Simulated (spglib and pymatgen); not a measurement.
Simulated powder pattern, Cu Kα, λ = 1.54184 Å (kinematic, ideal powder, no thermal factors, no anomalous dispersion; the 14 strongest lines at most, above 1 %, up to 2θ = 90°):

| 2θ (°) | I/Imax (%) |
|---|---|
| 8.80 | 27 |
| 14.74 | 67 |
| 17.65 | 34 |
| 25.18 | 100 |
| 26.61 | 84 |
| 29.73 | 57 |
| 32.95 | 47 |
| 33.45 | 37 |
| 45.10 | 35 |
| 45.26 | 38 |
| 48.35 | 44 |
| 56.50 | 20 |
| 59.33 | 21 |
| 60.91 | 23 |

Task: Which structure gives this pattern?
A) V6O13, Fmmm (No. 69), a = 3.7653 Å, b = 12.0210 Å, c = 20.1009 Å, α = β = γ = 90.00°
B) V6O13, P2₁/c (No. 14), a = 10.2590 Å, b = 3.7551 Å, c = 12.1682 Å, α = γ = 90.00°, β = 100.84°
C) V6O13, Pc (No. 7), a = 10.2529 Å, b = 3.7529 Å, c = 12.2240 Å, α = γ = 90.00°, β = 100.82°
D) V6O13, C2/m (No. 12), a = 11.9102 Å, b = 3.6685 Å, c = 10.1182 Å, α = γ = 90.00°, β = 100.73°

Result: A, V6O13, Fmmm (No. 69), a = 3.7653 Å, b = 12.0210 Å, c = 20.1009 Å, α = β = γ = 90.00°

Other candidates: V6O13, DFT-relaxed, Materials Project mp-18896; V6O13, DFT-relaxed, Materials Project mp-1196958; V6O13, DFT-relaxed, Materials Project mp-1201338.

Coordinates from mp-554064 of the Materials Project (computed, not measured). By spglib and pymatgen, symprec 0.01 Å.
